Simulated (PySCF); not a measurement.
Gas-phase reaction: 3 GaH3 + 4 C2H5 ⇌ 3 GaH(CH3)2 + 2 CH4

Computed with PySCF and rigid-rotor harmonic-oscillator thermochemistry at 1 bar. S°(298 K) at PBE0/def2-TZVP differs from the NASA 1993 table for C2H5 (+9 J/mol/K); whether the harmonic model or the table's entry is off was not settled. † marks an energy on the PBE0/def2-TZVP geometry and frequencies; other levels use their own. MP2 freezes the core. 6-31G* has spherical d functions here. Open shells (unrestricted): C2H5 (multiplicity 2); the rest are closed-shell singlets. B3LYP is the form with VWN-RPA correlation. Ga: all electrons, no relativistic terms. Methyl groups turn as free rotors in GaH(CH3)2. GaH3, GaH(CH3)2: computed as isolated molecules; such fragments, hydroxides, amides, oligomers or adducts are transient or little studied in the gas. MP2 isn't extrapolated to the basis-set limit; its ΔH°(298 K) is -931.3 kJ in def2-SVP and -1009.2 kJ in def2-TZVPP. The harmonic model lacks anharmonicity and excited electronic states, which grow with temperature; levels with a mode under 35 cm⁻¹ are left out. Internal rotation in C2H5 is treated as a harmonic vibration of one conformer, which makes the entropy rough.

ΔH° and ΔS° at 298 K: B3LYP/def2-TZVP† -868 kJ, -349 J/K; HF/6-31G* -618 kJ, -343 J/K; MP2/def2-SVP† -931 kJ, -349 J/K; PBE/def2-SVP -894 kJ, -346 J/K; PBE0/def2-QZVP† -898 kJ, -349 J/K; LDA/def2-TZVP† -1038 kJ, -349 J/K.

Task: With the heat capacities included, give log10 K (1 bar) at 500, 600, 1600, 1800, 2000 K from B3LYP/def2-TZVP†, HF/6-31G*, MP2/def2-SVP†, PBE/def2-SVP, PBE0/def2-QZVP†, LDA/def2-TZVP†.

Result: 
```tsv
T (K)	B3LYP/def2-TZVP†	HF/6-31G*	MP2/def2-SVP†	PBE/def2-SVP	PBE0/def2-QZVP†	LDA/def2-TZVP†
500	72.3	46.5	79.0	75.3	75.5	90.1
600	57.2	35.7	62.7	59.6	59.8	72.0
1600	9.4	1.4	11.5	10.5	10.4	15.0
1800	6.2	-0.9	8.0	7.2	7.1	11.1
2000	3.6	-2.8	5.3	4.5	4.4	8.1
```
